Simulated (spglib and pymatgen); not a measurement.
Se: monoclinic, a = 9.2633 Å, b = 9.5829 Å, c = 14.9644 Å, α = 90.00°, β = 127.68°, γ = 90.00°.

Q: Compute d for (-1 3 0) and (2 -2 1) and their interplanar angle.

A: d(-1 3 0) = 2.928 Å, d(2 -2 1) = 2.554 Å, angle between normals 145.1°; both lie in the zone [3 1 -4].

Q: Give the spacings of the planes (1 -2 1) and (032) and the angle between them.

A: d(1 -2 1) = 3.463 Å, d(032) = 2.811 Å, angle between normals 111.1°; both lie in the zone [-7 -2 3].

Q: Give the spacings of the planes (123) and (-1 3 0) and the angle between them.

A: d(123) = 2.436 Å, d(-1 3 0) = 2.928 Å, angle between normals 79.5°; both lie in the zone [-9 -3 5].

Coordinates from mp-542461 of the Materials Project (computed, not measured). Analysis: spglib and pymatgen, 0.01 Å.
